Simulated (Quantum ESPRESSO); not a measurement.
Field gradients of Rb₂NaGaF₆ from PBE PAW (JTH datasets; density from pw.x of a modified build of Quantum ESPRESSO, gradients reconstructed from it by a script), 30 Ha, k-mesh 5×5×5 through Γ:

```xyz
10
Lattice="0.0000 4.2845 4.2845 4.2845 0.0000 4.2845 4.2845 4.2845 0.0000" Properties=species:S:1:pos:R:3 pbc="T T T"
Rb     6.4268     6.4268     6.4268
Rb     2.1423     2.1423     2.1423
Na     4.2845     4.2845     4.2845
Ga     0.0000     0.0000     0.0000
F      1.9386     4.2845     4.2845
F      6.6305     4.2845     4.2845
F      4.2845     1.9386     4.2845
F      4.2845     6.6305     4.2845
F      4.2845     4.2845     1.9386
F      4.2845     4.2845     6.6305
```
The cell comes from the Materials Project (a computed structure). It is Rb2NaGaF6 in Fm-3m; whether this form has been observed was not checked. Stability against distortions was not tested.

Vzz is the sum of three terms, each taken along its main axis: the smooth valence density, the ions (nucleus and frozen core) with the augmentation charges of all other spheres, and the all-electron minus smooth density in the atom's own sphere. The split hangs on the datasets.  Cores are frozen. Against all-electron runs on small test molecules, this scheme's |Vzz| missed by −6 to +4 % (−29 % in KF) on F.

```
site                         smooth valence density  ions and other spheres  own sphere  Vzz (a.u.)
---------------------------  ----------------------  ----------------------  ----------  ----------
F (atoms 5, 6, 7, 8, 9, 10)                  -0.063                   0.231         [?]         [?]
```

Question: Some entries are withheld; supply them.

Answer: 
- F (atoms 5, 6, 7, 8, 9, 10), own sphere: 0.812
- F (atoms 5, 6, 7, 8, 9, 10), Vzz (a.u.): 0.981
